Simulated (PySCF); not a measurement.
PySCF input file for Ga(F)2(Me)(OH2) (CH5F2GaO), SMILES O.[CH3][Ga]([F])[F] (of its parts, which are bonded in the computed structure), neutral, multiplicity 1, B3LYP-D3(BJ)/def2-SVP. Geometry: B3LYP-D3(BJ)/def2-SVP. The structure was generated by enumeration; whether it is a known compound was not checked.

```python
import numpy as np
from pyscf import gto, scf, dft, df
from pyscf.hessian import thermo

mol = gto.M(
    atom='''
    Ga    0.18937366    0.13497093   -0.00000000
    F    -0.62183967    0.77650020   -1.45446371
    F    -0.62183967    0.77650022    1.45446370
    C     2.02727580   -0.51362234    0.00000001
    H     2.21471290   -1.12088443   -0.89726928
    H     2.21471290   -1.12088441    0.89726928
    H     2.72128724    0.34003150   -0.00000001
    O    -1.29807748   -1.38001293    0.00000001
    H    -1.80360871   -1.06876383   -0.77351776
    H    -1.80360871   -1.06876382    0.77351778
    ''',
    basis='def2-SVP',
    charge=0,
    spin=0,
    max_memory=1600,
    verbose=3,
)
mf = dft.RKS(mol, xc='b3lyp').density_fit(auxbasis='def2-universal-jkfit')
mf.disp = 'd3bj'
mf.grids.level = 3
mf.conv_tol = 1e-11
mf.max_cycle = 100
mf.kernel()

# [left out here: the lines that compute and print the analytic Hessian (its translational invariance restored by hand, since the grid's response is missing), thermochemistry and intensities]
```

Program output:

```
converged SCF energy = -2240.56945796817

WARN: DFTD3 does not support analytical Hessian, using finite difference


WARN: Mole.unit (angstrom) is changed to Bohr

Mode                                 0                   1                   2
Irrep
Freq [cm^-1]                       54.6400             97.4516            116.7053
Reduced mass [au]                   1.0283              4.8006              3.7274
Force const [Dyne/A]                0.0018              0.0269              0.0299
Char temp [K]                      78.6149            140.2112            167.9130
Normal mode                   x     y     z       x     y     z       x     y     z
       0  Ga                -0.00  0.00 -0.00   -0.00  0.00 -0.04    0.01 -0.04 -0.00
       1   F                -0.01 -0.01 -0.01    0.05  0.09 -0.01    0.02 -0.04 -0.01
       2   F                 0.01  0.01 -0.01   -0.05 -0.09 -0.01    0.02 -0.04  0.01
       3   C                -0.00 -0.00  0.00   -0.00 -0.00  0.03    0.07  0.13  0.00
       4   H                 0.17  0.46 -0.27    0.03 -0.02  0.05    0.15  0.16 -0.00
       5   H                -0.17 -0.46 -0.27   -0.03  0.02  0.05    0.15  0.16  0.00
       6   H                 0.00 -0.00  0.58    0.00 -0.00  0.03   -0.05  0.23  0.00
       7   O                 0.00 -0.00  0.02    0.00 -0.00  0.14   -0.12  0.09  0.00
       8   H                -0.01 -0.01  0.02   -0.14 -0.17  0.17   -0.07  0.17 -0.00
       9   H                 0.01  0.01  0.02    0.14  0.17  0.17   -0.07  0.17  0.00
Mode                                 3                   4                   5
Irrep
Freq [cm^-1]                      148.0891            201.6595            202.4114
Reduced mass [au]                   3.8880              9.1458              9.2665
Force const [Dyne/A]                0.0502              0.2191              0.2237
Char temp [K]                     213.0672            290.1431            291.2250
Normal mode                   x     y     z       x     y     z       x     y     z
       0  Ga                -0.00 -0.00 -0.04    0.02  0.06 -0.00   -0.05  0.01  0.00
       1   F                -0.09  0.01  0.02   -0.02 -0.11 -0.06    0.11 -0.01 -0.09
       2   F                 0.09 -0.01  0.02   -0.02 -0.11  0.06    0.11 -0.01  0.09
       3   C                 0.00  0.00  0.16   -0.02 -0.04  0.00   -0.04  0.04 -0.00
       4   H                 0.14 -0.07  0.23   -0.09 -0.07  0.00   -0.01  0.04 -0.00
       5   H                -0.14  0.07  0.23   -0.09 -0.07 -0.00   -0.01  0.04  0.00
       6   H                -0.00  0.00  0.21    0.07 -0.12  0.00   -0.07  0.06 -0.00
       7   O                -0.00 -0.00 -0.03   -0.01  0.06  0.00    0.01 -0.03 -0.00
       8   H                -0.04  0.05  0.02    0.02  0.11 -0.00   -0.05 -0.15 -0.01
       9   H                 0.04 -0.05  0.02    0.02  0.11  0.00   -0.05 -0.15  0.01
Mode                                 6                   7                   8
Irrep
Freq [cm^-1]                      321.2104            335.8165            568.1787
Reduced mass [au]                   8.3905              1.0415              4.2220
Force const [Dyne/A]                0.5101              0.0692              0.8030
Char temp [K]                     462.1502            483.1652            817.4826
Normal mode                   x     y     z       x     y     z       x     y     z
       0  Ga                 0.03  0.04  0.00   -0.00 -0.00  0.00   -0.02  0.00  0.00
       1   F                 0.01 -0.00  0.01    0.02 -0.01 -0.01   -0.03  0.03 -0.06
       2   F                 0.01 -0.00 -0.01   -0.02  0.01 -0.01   -0.03  0.03  0.06
       3   C                 0.02  0.00 -0.00   -0.00 -0.00 -0.00    0.21 -0.07 -0.00
       4   H                 0.01  0.00 -0.00   -0.02  0.01 -0.01    0.22 -0.08  0.00
       5   H                 0.01  0.00  0.00    0.02 -0.01 -0.01    0.22 -0.08 -0.00
       6   H                 0.03 -0.00 -0.00   -0.00 -0.00 -0.01    0.22 -0.08 -0.00
       7   O                -0.16 -0.15 -0.00    0.00  0.00 -0.03   -0.00  0.01  0.00
       8   H                -0.14 -0.12  0.01   -0.31  0.49  0.37   -0.05 -0.08 -0.00
       9   H                -0.14 -0.12 -0.01    0.31 -0.49  0.37   -0.05 -0.08  0.00
Mode                                 9                  10                  11
Irrep
Freq [cm^-1]                      630.5381            631.3912            683.4166
Reduced mass [au]                   2.1807              1.8953              2.8237
Force const [Dyne/A]                0.5108              0.4452              0.7770
Char temp [K]                     907.2040            908.4313            983.2843
Normal mode                   x     y     z       x     y     z       x     y     z
       0  Ga                 0.00 -0.00  0.03    0.02 -0.02 -0.00    0.05 -0.02  0.00
       1   F                -0.03  0.06 -0.08   -0.02  0.04 -0.08   -0.05  0.03 -0.08
       2   F                 0.03 -0.06 -0.08   -0.02  0.04  0.08   -0.05  0.03  0.08
       3   C                -0.00  0.00 -0.00   -0.03  0.02  0.00   -0.08  0.01  0.00
       4   H                 0.05 -0.02  0.02   -0.07  0.00 -0.00   -0.02  0.04 -0.01
       5   H                -0.05  0.02  0.02   -0.07  0.00  0.00   -0.02  0.04  0.01
       6   H                 0.00 -0.00  0.02    0.00 -0.01 -0.00   -0.18  0.09 -0.00
       7   O                -0.00 -0.00  0.07   -0.01 -0.09 -0.00   -0.00  0.04 -0.00
       8   H                 0.35  0.30 -0.05    0.25  0.43  0.02   -0.19 -0.32 -0.01
       9   H                -0.35 -0.30 -0.05    0.25  0.43 -0.02   -0.19 -0.32  0.01
Mode                                12                  13                  14
Irrep
Freq [cm^-1]                      693.7591            743.0606            763.4934
Reduced mass [au]                   2.0865              1.2389              1.2838
Force const [Dyne/A]                0.5917              0.4030              0.4409
Char temp [K]                     998.1648           1069.0987           1098.4971
Normal mode                   x     y     z       x     y     z       x     y     z
       0  Ga                -0.00  0.00  0.05   -0.00  0.02 -0.00   -0.00  0.00  0.03
       1   F                -0.05  0.03 -0.08    0.00 -0.01  0.01   -0.00  0.00 -0.02
       2   F                 0.05 -0.03 -0.08    0.00 -0.01 -0.01    0.00 -0.00 -0.02
       3   C                 0.00  0.00  0.04   -0.03 -0.12  0.00    0.00 -0.00 -0.12
       4   H                -0.19  0.08 -0.06    0.40  0.09 -0.04    0.50 -0.23  0.15
       5   H                 0.19 -0.08 -0.06    0.40  0.09  0.04   -0.50  0.23  0.15
       6   H                 0.00 -0.00 -0.07   -0.57  0.34 -0.00   -0.00  0.00  0.22
       7   O                -0.00 -0.00 -0.04    0.01 -0.01 -0.00   -0.00 -0.00 -0.02
       8   H                -0.32 -0.27  0.07    0.06  0.09  0.01   -0.15 -0.11  0.03
       9   H                 0.32  0.27  0.07    0.06  0.09 -0.01    0.15  0.11  0.03
Mode                                15                  16                  17
Irrep
Freq [cm^-1]                     1228.4384           1432.7863           1434.3929
Reduced mass [au]                   1.2293              1.0521              1.0511
Force const [Dyne/A]                1.0930              1.2725              1.2741
Char temp [K]                    1767.4493           2061.4605           2063.7720
Normal mode                   x     y     z       x     y     z       x     y     z
       0  Ga                -0.00  0.00 -0.00    0.00  0.00  0.00   -0.00 -0.00  0.00
       1   F                 0.00 -0.00  0.00   -0.00 -0.00 -0.00    0.00 -0.00 -0.00
       2   F                 0.00 -0.00 -0.00   -0.00 -0.00  0.00   -0.00  0.00 -0.00
       3   C                 0.12 -0.04  0.00    0.02  0.06  0.00   -0.00 -0.00  0.06
       4   H                -0.48  0.06 -0.17   -0.01 -0.52  0.38    0.38  0.27 -0.06
       5   H                -0.48  0.06  0.17   -0.01 -0.52 -0.38   -0.38 -0.27 -0.06
       6   H                -0.39  0.35 -0.00   -0.24  0.25 -0.00    0.00 -0.00 -0.71
       7   O                 0.00  0.00  0.00    0.00  0.00 -0.00   -0.00 -0.00 -0.00
       8   H                -0.00 -0.00  0.00    0.00  0.00 -0.00   -0.01 -0.00  0.00
       9   H                -0.00 -0.00 -0.00    0.00  0.00  0.00    0.01  0.00  0.00
Mode                                18                  19                  20
Irrep
Freq [cm^-1]                     1622.2288           3046.5058           3146.2825
Reduced mass [au]                   1.0768              1.0324              1.1030
Force const [Dyne/A]                1.6696              5.6457              6.4333
Char temp [K]                    2334.0260           4383.2435           4526.8000
Normal mode                   x     y     z       x     y     z       x     y     z
       0  Ga                 0.00  0.00  0.00   -0.00  0.00  0.00   -0.00 -0.00 -0.00
       1   F                -0.00  0.00  0.00    0.00 -0.00  0.00   -0.00  0.00 -0.00
       2   F                -0.00  0.00 -0.00    0.00 -0.00 -0.00   -0.00  0.00  0.00
       3   C                -0.00 -0.00 -0.00    0.04 -0.01 -0.00   -0.03 -0.08 -0.00
       4   H                 0.00  0.00 -0.00   -0.08  0.31  0.46   -0.07  0.21  0.33
       5   H                 0.00  0.00  0.00   -0.08  0.31 -0.46   -0.07  0.21 -0.33
       6   H                -0.00  0.00 -0.00   -0.36 -0.46 -0.00    0.48  0.59 -0.00
       7   O                -0.06  0.03 -0.00    0.00  0.00  0.00    0.00  0.00 -0.00
       8   H                 0.48 -0.24 -0.42   -0.00 -0.00 -0.00    0.00 -0.00  0.00
       9   H                 0.48 -0.24  0.42   -0.00 -0.00  0.00    0.00 -0.00 -0.00
Mode                                21                  22                  23
Irrep
Freq [cm^-1]                     3153.2819           3697.5180           3777.8276
Reduced mass [au]                   1.1045              1.0458              1.0817
Force const [Dyne/A]                6.4704              8.4244              9.0959
Char temp [K]                    4536.8706           5319.9052           5435.4529
Normal mode                   x     y     z       x     y     z       x     y     z
       0  Ga                -0.00 -0.00  0.00   -0.00 -0.00 -0.00    0.00  0.00  0.00
       1   F                -0.00  0.00 -0.00   -0.00  0.00 -0.00   -0.00 -0.00 -0.00
       2   F                 0.00 -0.00 -0.00   -0.00  0.00  0.00    0.00  0.00 -0.00
       3   C                -0.00 -0.00  0.09    0.00  0.00  0.00    0.00 -0.00 -0.00
       4   H                 0.11 -0.38 -0.54   -0.00  0.00  0.00    0.00 -0.00 -0.00
       5   H                -0.11  0.38 -0.54   -0.00  0.00 -0.00   -0.00  0.00 -0.00
       6   H                 0.00  0.00  0.02    0.00 -0.00 -0.00   -0.00 -0.00 -0.00
       7   O                 0.00  0.00 -0.00   -0.04  0.03 -0.00    0.00 -0.00 -0.07
       8   H                -0.00  0.00 -0.00    0.34 -0.20  0.57    0.36 -0.21  0.54
       9   H                 0.00 -0.00 -0.00    0.34 -0.20 -0.57   -0.36  0.21  0.54
temperature 298.1500 [K]
pressure 101325.00 [Pa]
Rotational constants [GHz] 3.46939 2.81061 2.51979
Symmetry number 1
Zero-point energy (ZPE) 0.06545 [Eh]   171850.043 [J/mol]
                           tot       elec      trans        rot        vib
Entropy [J/mol/K]       380.708      0.000    170.445    112.853     97.411
Cv [J/mol/K]            114.066      0.000     12.472     12.472     89.122
Cp [J/mol/K]            122.380      0.000     20.786     12.472     89.122
Internal energy [J/mol]                      3718.434   3718.434 186864.022
Internal energy [Eh]   -2240.49545  -2240.56946
Enthalpy [J/mol]                             6197.391   3718.434 186864.022
Enthalpy [Eh]          -2240.49451
Gibbs free energy [J/mol]                  -44620.739 -29928.561 157820.937
Gibbs free energy [Eh] -2240.53774
mode   freq/cm-1   IR/(km/mol)
   1       54.64         0.140
   2       97.45         0.045
   3      116.71         5.556
   4      148.09         1.176
   5      201.66        54.437
   6      202.41        76.218
   7      321.21        19.086
   8      335.82        74.281
   9      568.18        17.980
  10      630.54        24.814
  11      631.39       210.219
  12      683.42       122.939
  13      693.76        33.738
  14      743.06        87.303
  15      763.49        64.943
  16     1228.44         5.376
  17     1432.79         1.712
  18     1434.39         2.263
  19     1622.23        73.620
  20     3046.51         2.756
  21     3146.28         2.330
  22     3153.28         3.131
  23     3697.52        68.239
  24     3777.83       161.731
max |gradient| / (hartree/bohr): 0.00013496337098311108
APT charges: [ 1.5949 -0.6825 -0.6825 -0.3023  0.0136  0.0136  0.0187 -0.6428  0.3345
  0.3345]
```

Self-consistency was reached.
